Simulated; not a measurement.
# Optical spectrum of BaTlI3 (cubic perovskite) (Pm-3m) with electron-hole interaction

Wanted: the optical gap of BaTlI3 (cubic perovskite) (Pm-3m), as against its quasiparticle gap.

Method: G0W0 and the Bethe-Salpeter equation on PBEsol, plane waves, PAW.

The structure was built from a prototype and need not be the compound's stable phase.

## (1) Set-up

It takes space group Pm-3m (No. 221, cubic). The conventional cell has a = 6.572 Å, b = 6.572 Å, c = 6.572 Å, α = 90.00°, β = 90.00°, γ = 90.00°. Nearest to Tl lie 12 I at 4.65 Å. Nearest to Ba lie 6 I at 3.29 Å. Nearest to I lie 2 Ba at 3.29 Å. It derives from Ba1I3Tl1. Farther neighbours and most contacts between anions are not listed.

The structure was relaxed with PBEsol. The structure type comes from a generator and need not be one that this composition takes. The runs that relaxed it are not among those shown. Spin-orbit coupling is left out unless a step names it. The default PAW set here is soft_2. Its files were made with PBE.

## (2) The shift of the conduction bands

G0W0 replaces the xc potential by the self-energy, built once from these orbitals. Only a window of levels is corrected, while the sums run over the empty bands that the input names.

This step: G0W0 on PBEsol, plane waves, PAW.

File input.yaml:

```yaml
crystal:
  lattice:
    - [6.5717449587, 0.0, 0.0]
    - [0.0, 6.5717449587, 0.0]
    - [0.0, 0.0, 6.5717449587]
  atoms:
    - { symbol: Tl, position: [0.0, 0.0, 0.0] }
    - { symbol: Ba, position: [0.5, 0.5, 0.5] }
    - { symbol: I, position: [0.5, 0.5, 0.0] }
    - { symbol: I, position: [0.5, 0.0, 0.5] }
    - { symbol: I, position: [0.0, 0.5, 0.5] }
kpoints:
  mp_grid: { grid: [2, 2, 2] }
hamiltonian:
  xc: pbesol
scf:
  occupations: { method: fixed }
gw:
  n_empty_bands: 847
  ecut_chi: 120.0
  qp_bands: [v2, c2]
  qp_kpoints: band_edges
  screening: { model: contour_deformation }
```

Run with:

```bash
$ dft run input.yaml --threads 4 --pin off --max-ram 17510MiB --backend cpu --events-out ev --progress --plain --runs-dir out
```

Numbers of over 12 decimals in the logs are rounded to 6 here.

What it wrote:

```text
Engine: dft, aarch64-unknown-linux-gnu
Pseudopotentials: kind: paw
Pseudopotential: Tl, paw, valence charge 13, recommended cutoff 420 eV (normal), Tl.paw
Pseudopotential: Ba, paw, valence charge 10, recommended cutoff 420 eV (normal), Ba.paw
Pseudopotential: I, paw, valence charge 17, recommended cutoff 420 eV (normal), I.paw
Functional definition: PBEsol
  exchange = pbesol_x
  correlation = pbesol_c
Crystal: 5 atoms, lattice volume = 283.819 Å³
Basis set: ecut = 420 eV, 5497 PW (Γ)
Bands: 45, of which v1, the nominal top of the filled ones, is band 37 counted from 1 (36 counted from 0)
Symmetry: 48 space group operations
Space group: Pm-3m (ITA 221), of the structure as read, at distance tolerance 6.6e-5 Å
k-points: 4 of 8
Non-local potential: Tl, projectors of the file, l = 0: 2, l = 1: 2, l = 2: 2, l = 3: 1
Non-local potential: Ba, projectors of the file, l = 0: 3, l = 1: 2, l = 2: 2, l = 3: 2
Non-local potential: I, projectors of the file, l = 0: 2, l = 1: 2, l = 2: 2, l = 3: 2
PAW form: soft (Blöchl's): semilocal exchange-correlation on the pseudo side does not see the compensation charge
PAW frozen core: Tl, regenerated for the run's functional, and the local potential with it (the file was generated under x = pbe(κ = 0.804, μ = 0.219515), c = pbe(β = 0.066725))
PAW frozen core: Ba, regenerated for the run's functional, and the local potential with it (the file was generated under x = pbe(κ = 0.804, μ = 0.219515), c = pbe(β = 0.066725))
PAW frozen core: I, regenerated for the run's functional, and the local potential with it (the file was generated under x = pbe(κ = 0.804, μ = 0.219515), c = pbe(β = 0.066725))
[...]
k-point 3: bands = [... 33 lower, 0.8741, 2.2774, 2.2774, 2.2774, 5.5453, 5.5453, 5.5453, 8.0434, ... 4 higher]
--- G₀W₀: contour deformation, 6 samples at zero and on the imaginary axis and 1 off it, 8 q-points, 847 empty bands' worth ---
  eigenvalues of the whole cell's RPA ε∞ on this k-mesh (on a slab, of 1 + 4πα/V) = 3.7082, 3.7082, 3.7082; static W/v taken at q = 0 is 0.269672
  bands read: the sum over 884 bands ends inside a degenerate multiplet in 2 slots, whose members it reads at an even weight; the widest, k=0: bands 884 to 886 (counted from 1) at 1/3 each
  gw.qp_kpoints: band_edges: 4 of 4 stored k-points solved, in 1 pass; an edge of the gap read off the rows below is read off those points alone
    ik  band        ε_KS         Σx   Σc(E_QP)       V_xc       Z   E_QP_lin       E_QP  E_QP is
     0    36      2.0754   -17.6841     1.8261   -14.7110  0.7555     0.8878     0.9285  root
     0    37      2.0754   -17.6841     1.8261   -14.7110  0.7555     0.8878     0.9285  root
     0    38      5.5890    -5.6493    -3.4071    -9.7413  0.7627     6.2926     6.2739  root
     0    39      5.5890    -5.6493    -3.4071    -9.7413  0.7627     6.2926     6.2739  root
     1    36      2.0296   -17.5957     1.8639   -14.5748  0.7532     0.8297     0.8726  root
     1    37      2.0296   -17.5957     1.8639   -14.5748  0.7532     0.8297     0.8726  root
     1    38      4.6913    -4.4605    -3.0788    -8.0822  0.7940     5.2417     5.2342  root
     1    39      5.3098    -5.2606    -3.2683    -9.1753  0.7743     5.9702     5.9562  root
[...]
3    36      2.2774   -17.1958     1.8143   -14.2342  0.7504     1.0882     1.1301  root
     3    37      2.2774   -17.1958     1.8143   -14.2342  0.7504     1.0882     1.1301  root
     3    38      5.5453    -5.7356    -3.3809    -9.7851  0.7651     6.2309     6.2139  root
     3    39      5.5453    -5.7356    -3.3809    -9.7851  0.7651     6.2309     6.2139  root
[key lines of the parts left out:]
SCF converged after 7 iterations
Free energy (F): -39460.257271 eV
Fermi energy:    2.277357 eV
```

Run time: 2.3 min. Hardware: 4 threads of Arm Neoverse V2, shared host; peak memory 5.6 GiB; 9.3 min of CPU time.

Numbers from this step:

| Quantity | Value |
| --- | --- |
| bands summed | 884 |
| RPA ε∞ on this mesh (eigenvalues) | 3.708, 3.708, 3.708 |
| plane waves in the screening matrix | 847 |
| q-points in the mesh | 8 |
| G0W0 gap on the mesh | 4.104 eV |
| k of the valence top | -0.5, -0.5, -0.5 |
| k of the conduction bottom | 0, 0, -0.5 |
| starting gap on the mesh | 2.414 eV |
| Z at the valence top | 0.7504 |
| Z at the conduction bottom | 0.7940 |
| least direct G0W0 gap on the computed points | 4.362 eV |

The gap on the mesh goes from 2.41 eV to 4.10 eV, a correction of +1.69 eV. Between the two edge states, bare exchange in place of the xc potential would open the gap by 6.58 eV, and correlation takes back 4.89 eV.

The least gap on the mesh changes by +1.690 eV and the levels at the start's least direct gap part by 1.700 eV; the latter is taken as a rigid shift (scissors) of the empty bands in the next step.

## (3) The Bethe-Salpeter equation

Light makes an electron and a hole together. The Bethe-Salpeter equation adds their screened attraction and their exchange, in a window of bands around the gap. The screening is rebuilt for this mesh, statically, with 461 empty bands and 150 eV, which need not match the G0W0 run that gave the shift.

This step: Bethe-Salpeter equation with static RPA screening on PBEsol, plane waves, PAW.

input.yaml, the sections that differ from step 2:

```yaml
kpoints:
  mp_grid: { grid: [4, 4, 4] }
gw:
  n_empty_bands: 461
  ecut_chi: 150
  qp_bands: [v1, c1]
  qp_kpoints: []
  bse:
    transition_bands: [v10, c5]
    qp_source: scissors
    spin: both
    broadening: 0.15
    e_max: 10
    de: 0.1
    n_excitons: 12
    scissors: 1.7
# crystal, hamiltonian, scf: as in step 2
```

What it wrote:

```text
[...]
Crystal: 5 atoms, lattice volume = 283.819 Å³
Basis set: ecut = 420 eV, 5497 PW (Γ)
Bands: 45, of which v1, the nominal top of the filled ones, is band 37 counted from 1 (36 counted from 0)
Symmetry: 48 space group operations
[...]
k-points: 10 of 64
[...]
SCF iter   1: F=—  HF=-39460.419214 eV  |F-HF|=—  |Δ(HF+E_count)|=         —  Δρ=1.64e-3  dr2=1.57e-2  ethr=1.77e-3  ⟨swp⟩=5.1  Hψ=1695  notcnv=0  defer=50
[...]
SCF iter   7: F=-39460.411234 eV  HF=-39460.411234 eV  |F-HF|=1.14e-9  |Δ(HF+E_count)|=   2.62e-7  Δρ=1.63e-6  dr2=4.54e-9  ethr=1.35e-10  ⟨swp⟩=15.8  Hψ=2539  notcnv=0
SCF 1 converged in 7 iterations: F = -39460.411234 eV  dr2 = 4.54e-9
[...]
NSCF: frozen V_eff on 10 k-points
G₀W₀ screening: q 1/10
[... further progress lines ...]
BSE kernel: spin channel 1/2
BSE solve: spin channel 1/2
BSE kernel: spin channel 2/2
BSE solve: spin channel 2/2
SCF converged after 7 iterations
Free energy (F): -39460.411234 eV
[...]
Internal energy: -39460.411234 eV  (E = F + TS)
E sigma→0 (E₀):  -39460.411234 eV
Fermi energy:    2.262522 eV
[...]
--- Band table (eV; the first three rows and the last of 10) ---
  k-point 0: bands = [... 33 lower, 1.8043, 2.0659, 2.0659, 2.0659, 5.5815, 5.5815, 5.5815, 6.2263, ... 4 higher]
  k-point 1: bands = [... 33 lower, 1.6975, 1.7612, 2.0292, 2.0292, 5.0477, 5.4285, 5.4285, 6.2651, ... 4 higher]
  k-point 2: bands = [... 33 lower, 1.5890, 1.7196, 2.0195, 2.0195, 4.6848, 5.3027, 5.3027, 6.3065, ... 4 higher]
  k-point 9: bands = [... 33 lower, 0.8714, 2.2625, 2.2625, 2.2625, 5.5384, 5.5384, 5.5384, 8.0440, ... 4 higher]
--- G₀W₀: static screening alone, 64 q-points, 461 empty bands' worth ---
[...]
no quasiparticle row is asked (gw.qp_kpoints: []): no self-energy is formed
--- BSE, the full Hamiltonian: transition bands 28..42 (1-based), QP source scissors Δ = 1.7000 eV, η = 0.1500 eV ---
  direct gap over the transition bands E_g = 4.3653 eV
  independent-particle ε₂ (isotropic): the first peak in photon energy that reaches 0.5 of the largest value on the photon grid stands at 4.9000 eV
  singlet: D = 3310 transitions (at most N_k N_v N_c = 64·10·6), matrices of 3.66 MB by symmetry, their asymmetry as assembled 8.01e-14
    solver: dense (3310 poles)
    ε₂ (isotropic): the first peak in photon energy that reaches 0.5 of the largest value on the photon grid stands at 3.8000 eV
    lowest excitons Ω (binding E_g − Ω): Ω1 = 3.7761 eV (0.5892 eV) Ω2 = 3.7761 eV (0.5892 eV) Ω3 = 3.7761 eV (0.5892 eV)
  triplet (exchange-off; dark — its exciton energies are the physical product): D = 3310 transitions (at most N_k N_v N_c = 64·10·6), matrices of 3.66 MB by symmetry, their asymmetry as assembled 8.01e-14
    solver: dense (3310 poles)
[...]
```

Run time: 4.5 min. Hardware: 4 threads; peak memory 2.9 GiB; 18 min of CPU time.

bse_excitons_triplet.tsv:

```text
# bse excitons: channel = triplet (dark — its exciton energies are the physical product), n_excitons = 12 (ranked ascending in energy_ev)
# transition_bands = [28, 42] (1-based inclusive; [v10, c5]), kernel dimension D = 3310 (at most N_k N_v N_c = 64 x 10 x 6), memory of the matrices that symmetry leaves = 3661088 bytes
# qp_source = scissors, shift_ev = 1.700000
# broadening_ev = 0.150000
# hamiltonian = full (excitation and de-excitation coupled)
# exchange_cutoff = none
# solver = dense
# direct_gap_ev = 4.365310
# matrix_asymmetry = 8.011975e-14
# rank	energy_ev	weight_ang2	binding_ev
1	3.738012	0.000000e0	0.627298
2	3.738012	0.000000e0	0.627298
3	3.738012	0.000000e0	0.627298
4	3.767988	1.485873e1	0.597322
5	3.767988	1.485873e1	0.597322
6	3.767988	1.485873e1	0.597322
7	3.797279	0.000000e0	0.568031
8	3.797279	0.000000e0	0.568031
9	3.797279	0.000000e0	0.568031
10	3.908363	1.060645e0	0.456946
11	3.908363	1.060645e0	0.456946
12	3.908363	1.060645e0	0.456946
```

This step gave:

- RPA ε∞ on this mesh (eigenvalues): 3.368, 3.368, 3.368
- lowest singlet exciton: 3.776 eV
- binding of the lowest state below the direct gap: 0.5892 eV
- first strong exciton (over a fiftieth of the strongest listed): 3.798 eV
- direct gap of the transition levels: 4.365 eV
- transitions in the window: 3310
- lowest triplet exciton: 3.738 eV
- triplet binding: 0.6273 eV

The binding is 1.3 times the screened Coulomb term of one mesh cell (0.46 eV), so it is not shown settled.

The lowest singlet stands at 3.776 eV, 0.589 eV under the least direct gap on its mesh.

Singlet. Exciton lines, with heights relative to the strongest:

```
position (eV)  lines merged             label  weight, relative
        3.776             3  binding 0.589 eV               0.0
        3.798             3  binding 0.567 eV               100
        3.814             3  binding 0.551 eV               0.0
        3.918             3  binding 0.448 eV               7.9
```

Labels count from the least direct gap. A state built on deeper or higher bands can be bound though it lies near or above that gap.

Lorentzian half-width 0.15 eV; transition window only. Limits: finite bands, cutoff and mesh; no spin-orbit coupling; exciton not shown settled in the k mesh. Table of ε₂ by photon energy; read off at these points:

| photon energy (eV) | BSE xx=yy=zz | no interaction, no local fields xx=yy=zz |
| --- | --- | --- |
| 0.00 | 0 | 0 |
| 0.30 | 0.00567 | 0.00285 |
| 0.50 | 0.00962 | 0.00480 |
| 0.80 | 0.0161 | 0.00789 |
| 1.10 | 0.0237 | 0.0113 |
| 1.40 | 0.0332 | 0.0152 |
| 1.60 | 0.0410 | 0.0182 |
| 1.90 | 0.0566 | 0.0235 |
| 2.20 | 0.0797 | 0.0302 |
| 2.40 | 0.102 | 0.0358 |
| 2.70 | 0.157 | 0.0468 |
| 3.00 | 0.271 | 0.0626 |
| 3.20 | 0.437 | 0.0777 |
| 3.50 | 1.29 | 0.113 |
| 3.80 | 5.84 | 0.182 |
| 4.10 | 3.79 | 0.369 |
| 4.20 | 4.33 | 0.521 |
| 4.30 | 3.64 | 0.783 |
| 4.60 | 2.25 | 2.24 |
| 4.90 | 1.64 | 3.39 |
| 5.10 | 2.07 | 3.14 |
| 5.20 | 2.66 | 3.06 |
| 5.40 | 1.78 | 2.99 |
| 5.70 | 1.29 | 2.93 |
| 5.90 | 1.49 | 2.22 |
| 6.10 | 1.74 | 1.68 |
| 6.20 | 1.47 | 1.40 |
| 6.50 | 0.613 | 1.62 |
| 6.80 | 0.508 | 3.33 |
| 7.00 | 0.488 | 1.69 |
| 7.30 | 0.253 | 1.18 |
| 7.60 | 0.200 | 1.08 |
| 7.80 | 0.230 | 0.529 |
| 8.10 | 0.348 | 0.299 |
| 8.40 | 1.47 | 0.250 |
| 8.50 | 2.09 | 0.226 |
| 8.60 | 1.74 | 0.215 |
| 8.90 | 0.662 | 0.307 |
| 9.20 | 0.312 | 0.755 |
| 9.50 | 0.132 | 1.88 |
| 9.70 | 0.0815 | 2.26 |
| 10.00 | 0.0494 | 1.13 |

## (4) Outcome

| Quantity | Value |
| --- | --- |
| direct gap of the transition levels | 4.365 eV |
| lowest singlet exciton | 3.776 eV (not shown settled in the k mesh) |
| binding of the lowest state below the direct gap | 0.589 eV (not shown settled in the k mesh) |
| first strong exciton (over a fiftieth of the strongest listed) | 3.798 eV (not shown settled in the k mesh) |
| lowest triplet exciton | 3.738 eV (not shown settled in the k mesh) |
| BSE settings | 4×4×4 mesh, bands v10 to c5, scissors 1.7 eV, screening to 150 eV, broadening 0.15 eV |
| known limits | not at the basis limit; no spin-orbit coupling; coarse k mesh |

In words: The lowest singlet lies at 3.776 eV, 0.589 eV below the direct gap of 4.365 eV; it is dark (under 2 % of the strongest listed), and the first strong state is at 3.798 eV. The lowest triplet lies 38 meV below the lowest singlet, which need not be its partner. Averaged over the axes and within the window, the tallest peak of ε₂ lies at 4.9 eV without the electron-hole interaction and at 3.8 eV with it (not always the same feature), and its height goes from 3.4 to 5.8; the share of the area under ε₂ that lies below the direct gap goes from 4 % (broadening alone) to 40 %. One cell of this mesh carries a screened Coulomb term of about 0.46 eV (Madelung constant of a cube times e² over ε∞ and the supercell's size), and the binding is 1.3 times that, so this mesh alone does not show it settled. A rigid shift treats all transitions alike. In the G0W0 table the openings from the upper filled bands to the empty bands at the same k run from +1.70 to +1.83 eV (median +1.81), where the shift is +1.70 eV, so peaks stand off by such differences. Screening is static and electronic alone, with no phonons, and the spectrum holds only transitions inside the band window. The 2×2×2 mesh is coarse for this cell (its supercell is 13 Å along the shortest edge). The RPA ε∞ on it, from the PBEsol start, is 3.71; such meshes misread the long-range screening, most where the gap is narrow. Where an edge is built on 6p states of lead, bismuth or thallium, scalar-relativistic gaps usually stand too wide, by a few tenths to over one eV. This is the ideal cubic cell; many perovskites, halides above all, are cubic only on average, and local tilts or off-centring can widen the gap. The many-body steps are scalar-relativistic: spin-orbit coupling is not in them.

[Paths, hosts, dates, memory and timing lines, banners, echoed tables and standing remarks are left out of the program output.]

[Logs are printed without paths, hosts, clocks, repeated set-up lines and the standing remarks that a program may print on its own settings, such as how far it seeks lower states.]

[Runs of the session that timed out or met a known fault of the program may be left out.]

[Cells called generated may have been cut or substituted from an entry of the Crystallography Open Database or the Materials Project.]

[Hosts, paths, dates, database ids (printed as entryN), source tags and the programs' standing remarks are cut or masked in the printed files.]
